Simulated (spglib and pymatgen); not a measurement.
## LiCaVF6: one structure

```
LiCaVF6
1.0
    5.20901     0.00000     0.00000
   -2.60451     4.51113     0.00000
    0.00000     0.00000     9.89647
Li Ca V F
2 2 2 12
Direct
  0.33333   0.66667   0.75000
  0.66667   0.33333   0.25000
  0.00000   0.00000   0.50000
  0.00000   0.00000   0.00000
  0.66667   0.33333   0.75000
  0.33333   0.66667   0.25000
  0.65322   0.01368   0.63800
  0.34678   0.98632   0.36200
  0.98632   0.63955   0.63800
  0.01368   0.36045   0.36200
  0.36045   0.34678   0.63800
  0.63955   0.65322   0.36200
  0.98632   0.34678   0.86200
  0.01368   0.65322   0.13800
  0.36045   0.01368   0.86200
  0.63955   0.98632   0.13800
  0.65322   0.63955   0.86200
  0.34678   0.36045   0.13800
```

**Question.** Find the space group, the conventional cell and the occupied Wyckoff positions.

**Answer.** Trigonal, point group -3m, Pearson symbol hP18; the primitive cell holds 18 atoms. Sites, in one of the equivalent choices of origin:

Space group P-31c (No. 163); a = 5.2090 Å, b = 5.2090 Å, c = 9.8965 Å, α = 90.00°, β = 90.00°, γ = 120.00°

```json
[
 {"atom": "Li", "site": "2d", "symmetry": "3.2", "x": "0.6667", "y": "0.3333", "z": "0.2500"},
 {"atom": "Ca", "site": "2b", "symmetry": "-3..", "x": "0.0000", "y": "0.0000", "z": "0.0000"},
 {"atom": "V", "site": "2c", "symmetry": "3.2", "x": "0.3333", "y": "0.6667", "z": "0.2500"},
 {"atom": "F", "site": "12i", "symmetry": "1", "x": "0.0137", "y": "0.3605", "z": "0.3620"}
]
```

Coordinates from mp-1211094 of the Materials Project (computed, not measured). Analysis: spglib and pymatgen, 0.01 Å.
